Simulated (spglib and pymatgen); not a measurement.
# Sr₄Nb₂O₉: a form to analyse

Space group P-1 (No. 2); a = 5.933 Å, b = 5.960 Å, c = 15.812 Å, α = 90.00°, β = 89.98°, γ = 60.20°

```tsv
atom	site	symmetry	x	y	z
Sr	2i	1	0.6633	0.6408	0.1331
Sr	2i	1	0.0037	0.0088	0.7476
Sr	1a	-1	0.0000	0.0000	0.0000
Sr	1b	-1	0.0000	0.0000	0.5000
Sr	2i	1	0.3342	0.3397	0.6435
Nb	2i	1	0.3313	0.3245	0.3436
Nb	2i	1	0.3369	0.3057	0.1509
O	2i	1	0.6524	0.0724	0.3947
O	2i	1	0.0762	0.2620	0.3949
O	2i	1	0.2725	0.6376	0.3967
O	2i	1	0.0398	0.5441	0.2476
O	2i	1	0.5506	0.3938	0.2438
O	2i	1	0.4117	0.0158	0.2504
O	2i	1	0.6463	0.0468	0.0979
O	2i	1	0.0737	0.2321	0.1122
O	2i	1	0.2776	0.5990	0.0861
```

**Question.** Treat the ions as point charges Sr +2, Nb +5, O -2: what are the Madelung potentials and the lattice sum per formula unit?

**Answer.** Ewald energy -536.01 eV per Sr4Nb2O9 (-51717 kJ/mol). Potentials: Sr (2i at 0.663, 0.641, 0.133) -19.89 V, Sr (2i at 0.004, 0.009, 0.748) -18.73 V, Sr (1a) -24.07 V, Sr (1b) -23.58 V, Sr (2i at 0.334, 0.340, 0.643) -19.65 V, Nb (2i at 0.331, 0.325, 0.344) -48.24 V, Nb (2i at 0.337, 0.306, 0.151) -48.60 V, O (2i at 0.652, 0.072, 0.395) 22.59 V, O (2i at 0.076, 0.262, 0.395) 22.86 V, O (2i at 0.272, 0.638, 0.397) 22.62 V, O (2i at 0.040, 0.544, 0.248) 25.30 V, O (2i at 0.551, 0.394, 0.244) 25.84 V, O (2i at 0.412, 0.016, 0.250) 25.28 V, O (2i at 0.646, 0.047, 0.098) 22.41 V, O (2i at 0.074, 0.232, 0.112) 22.83 V, O (2i at 0.278, 0.599, 0.086) 22.10 V (zero of potential: the cell average). This is the point-charge term alone, without repulsion, polarisation or covalency.

The structure is the DFT-relaxed one (GGA, GGA+U or r2SCAN) of Materials Project entry mp-1187317. (spglib and pymatgen; tolerance 0.01 Å.)
